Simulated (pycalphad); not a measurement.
**Effect of Li content in Al-Mg-Li**

All values are pycalphad results on the COST 507 light-alloy database (1999) (1 atm), not direct measurements. The data set is of 1999 and partly superseded. Amounts are mole fractions of atoms.

```json
[
 {"alloy": "Al-0.34Mg-0.47Li (at.%)", "liquidus (K)": "932", "first solid": "fcc", "solidus (K)": "929", "phases at 580 K": "fcc 1.00"},
 {"alloy": "Al-0.34Mg-0.95Li (at.%)", "liquidus (K)": "932", "first solid": "fcc", "solidus (K)": "929", "phases at 580 K": "fcc 1.00"},
 {"alloy": "Al-0.34Mg-1.42Li (at.%)", "liquidus (K)": "933", "first solid": "fcc", "solidus (K)": "929", "phases at 580 K": "fcc 1.00"},
 {"alloy": "Al-0.34Mg-1.9Li (at.%)", "liquidus (K)": "933", "first solid": "fcc", "solidus (K)": "929", "phases at 580 K": "fcc 1.00"},
 {"alloy": "Al-0.34Mg-3.8Li (at.%)", "liquidus (K)": "932", "first solid": "fcc", "solidus (K)": "927", "phases at 580 K": "fcc 1.00"}
]
```
